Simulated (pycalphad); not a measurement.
All values are pycalphad results on the COST 507 light-alloy database (1999) (1 atm), not direct measurements. These are 1990s assessments: newer ones move some temperatures and phases.

Molar enthalpy of Al-0.99Zn-0.91Sn (at.%) in equilibrium (SER reference):

```csv
T (K),H (kJ/mol),phases
1100,34.36,LIQUID
1050,32.77,LIQUID
1000,31.18,LIQUID
950,29.60,LIQUID
925,28.81,LIQUID
900,19.13,FCC_A1 + LIQUID
850,15.92,FCC_A1 + LIQUID
800,14.18,FCC_A1 + LIQUID
750,12.61,FCC_A1 + LIQUID
700,11.09,FCC_A1 + LIQUID
650,9.62,FCC_A1 + LIQUID
600,8.18,FCC_A1 + LIQUID
550,6.78,FCC_A1 + LIQUID
500,5.41,FCC_A1 + LIQUID
475,4.67,FCC_A1 + BCT_A5
450,4.00,FCC_A1 + BCT_A5
400,2.69,FCC_A1 + BCT_A5
350,1.42,FCC_A1 + BCT_A5
```

Cooling from 925 K to 475 K, across the freezing range, releases 24.1 kJ/mol, or 856 J/g. The slope is 32 J/(mol K) in the liquid and 27 J/(mol K) just below the solidus, where it includes any heat of precipitation. Liquidus 924 K, solidus 495 K. Changes were sought between steps of 25 K, so a narrower field can be missed.

FCC_A1 is fcc; BCT_A5 is bct (Sn).
